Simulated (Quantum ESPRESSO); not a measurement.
K$_{2}$ScTlBr$_{6}$: field gradients at the nuclei

```
K2ScTlBr6
1.0
    0.00000     5.82103     5.82103
    5.82103     0.00000     5.82103
    5.82103     5.82103     0.00000
K Sc Tl Br
2 1 1 6
Direct
  0.75000   0.75000   0.75000
  0.25000   0.25000   0.25000
  0.00000   0.00000   0.00000
  0.50000   0.50000   0.50000
  0.77162   0.22838   0.22838
  0.22838   0.77162   0.77162
  0.22838   0.77162   0.22838
  0.77162   0.22838   0.77162
  0.22838   0.22838   0.77162
  0.77162   0.77162   0.22838
```
The cell comes from the Materials Project (a computed structure). It is K2ScTlBr6 in Fm-3m; whether this form has been observed was not checked. Stability against distortions was not tested. The run has no spin polarisation.

Computed: field gradients by the PAW reconstruction of the field gradient on a scalar-relativistic PBE ground state (a modified build of Quantum ESPRESSO, JTH datasets), 20 Ha, k-mesh 4×4×4 through Γ.

```csv
site,site symmetry,Vzz (a.u.),η_Q,∣C_Q∣ (MHz)
"K (atoms 1, 2)",-43m,0,–,0 (³⁹K)
Sc (atom 3),m-3m,0,–,0 (⁴⁵Sc)
Tl (atom 4),m-3m,0,–,–
"Br (atoms 5, 6, 7, 8, 9, 10)",4mm,1.420,0.00,104 (⁷⁹Br)
```

Quadrupole moments taken as inputs (sizes, barn, from the tables of PySCF and pymatgen): ³⁹K 0.0585, ⁴⁵Sc 0.22, ⁷⁹Br 0.313.

Convention: |Vzz| is the largest principal value, η_Q = (Vxx − Vyy)/Vzz, |C_Q| = |eQVzz/h|. Cores are frozen. Against all-electron runs on small test molecules, this scheme's |Vzz| missed by −5 % on Br.
